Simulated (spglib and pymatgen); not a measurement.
**KHoBeF6: a form to analyse**

```cif
data_Be2F12Ho2K2
_chemical_formula_sum 'K2 Ho2 Be2 F12'
_space_group_name_H-M_alt 'P21/m'
_space_group_IT_number 11
_space_group_name_Hall '-P 2yb'
_cell_length_a 6.42386
_cell_length_b 5.84194
_cell_length_c 7.08614
_cell_angle_alpha 90.000
_cell_angle_beta 113.011
_cell_angle_gamma 90.000
loop_
_atom_site_label
_atom_site_type_symbol
_atom_site_symmetry_multiplicity
_atom_site_Wyckoff_symbol
_atom_site_fract_x
_atom_site_fract_y
_atom_site_fract_z
_atom_site_occupancy
K1 K 2 e 0.57140 0.25000 0.20456 1
Ho1 Ho 2 e 0.11189 0.75000 0.18024 1
Be1 Be 2 e 0.26689 0.25000 0.53595 1
F1 F 2 e 0.48862 0.25000 0.73736 1
F2 F 4 f 0.26726 0.03446 0.40455 1
F3 F 4 f 0.17821 0.00152 0.96523 1
F4 F 2 e 0.05722 0.25000 0.59116 1
```

Problem. Compute the powder pattern for Cu Kα radiation (λ = 1.54184 Å).

Solution. Simulated powder pattern, Cu Kα, λ = 1.54184 Å (kinematic, ideal powder, no thermal factors, no anomalous dispersion; the 30 strongest lines at most, above 1 %, up to 2θ = 90°):

```json
[
 {"2θ (°)": "13.58", "d (Å)": "6.522", "I/Imax (%)": "23", "hkl": "(001)"},
 {"2θ (°)": "14.98", "d (Å)": "5.913", "I/Imax (%)": "48", "hkl": "(100)"},
 {"2θ (°)": "15.81", "d (Å)": "5.604", "I/Imax (%)": "83", "hkl": "(-1 0 1)"},
 {"2θ (°)": "20.41", "d (Å)": "4.352", "I/Imax (%)": "95", "hkl": "(011)"},
 {"2θ (°)": "21.38", "d (Å)": "4.156", "I/Imax (%)": "44", "hkl": "(110)"},
 {"2θ (°)": "21.98", "d (Å)": "4.044", "I/Imax (%)": "21", "hkl": "(-1 1 1)"},
 {"2θ (°)": "27.84", "d (Å)": "3.205", "I/Imax (%)": "39", "hkl": "(-2 0 1)"},
 {"2θ (°)": "28.46", "d (Å)": "3.136", "I/Imax (%)": "100", "hkl": "(111)"},
 {"2θ (°)": "29.82", "d (Å)": "2.996", "I/Imax (%)": "77", "hkl": "(-1 1 2)"},
 {"2θ (°)": "30.61", "d (Å)": "2.921", "I/Imax (%)": "29", "hkl": "(020)"},
 {"2θ (°)": "31.42", "d (Å)": "2.848", "I/Imax (%)": "14", "hkl": "(012)"},
 {"2θ (°)": "33.99", "d (Å)": "2.638", "I/Imax (%)": "22", "hkl": "(210)"},
 {"2θ (°)": "40.79", "d (Å)": "2.212", "I/Imax (%)": "12", "hkl": "(-2 0 3)"},
 {"2θ (°)": "41.50", "d (Å)": "2.176", "I/Imax (%)": "31", "hkl": "(022)"},
 {"2θ (°)": "41.85", "d (Å)": "2.159", "I/Imax (%)": "29", "hkl": "(-2 2 1)"},
 {"2θ (°)": "43.38", "d (Å)": "2.086", "I/Imax (%)": "14", "hkl": "(-3 0 2)"},
 {"2θ (°)": "43.56", "d (Å)": "2.078", "I/Imax (%)": "13", "hkl": "(220)"},
 {"2θ (°)": "43.76", "d (Å)": "2.069", "I/Imax (%)": "15", "hkl": "(-2 1 3)"},
 {"2θ (°)": "44.82", "d (Å)": "2.022", "I/Imax (%)": "12", "hkl": "(-2 2 2)"},
 {"2θ (°)": "45.29", "d (Å)": "2.002", "I/Imax (%)": "16", "hkl": "(-3 1 1)"},
 {"2θ (°)": "48.19", "d (Å)": "1.889", "I/Imax (%)": "15", "hkl": "(122)"},
 {"2θ (°)": "48.76", "d (Å)": "1.867", "I/Imax (%)": "16", "hkl": "(310)"},
 {"2θ (°)": "48.81", "d (Å)": "1.866", "I/Imax (%)": "12", "hkl": "(031)"},
 {"2θ (°)": "49.02", "d (Å)": "1.858", "I/Imax (%)": "14", "hkl": "(202)"},
 {"2θ (°)": "49.57", "d (Å)": "1.839", "I/Imax (%)": "15", "hkl": "(221)"},
 {"2θ (°)": "51.35", "d (Å)": "1.779", "I/Imax (%)": "20", "hkl": "(-3 1 3)"},
 {"2θ (°)": "52.47", "d (Å)": "1.744", "I/Imax (%)": "21", "hkl": "(023)"},
 {"2θ (°)": "53.09", "d (Å)": "1.725", "I/Imax (%)": "13", "hkl": "(131)"},
 {"2θ (°)": "53.92", "d (Å)": "1.701", "I/Imax (%)": "13", "hkl": "(-1 3 2)"},
 {"2θ (°)": "54.02", "d (Å)": "1.698", "I/Imax (%)": "13", "hkl": "(-3 2 2)"}
]
```

The structure is the DFT-relaxed one (GGA, GGA+U or r2SCAN) of Materials Project entry mp-558826. Analysis: spglib and pymatgen, 0.01 Å.
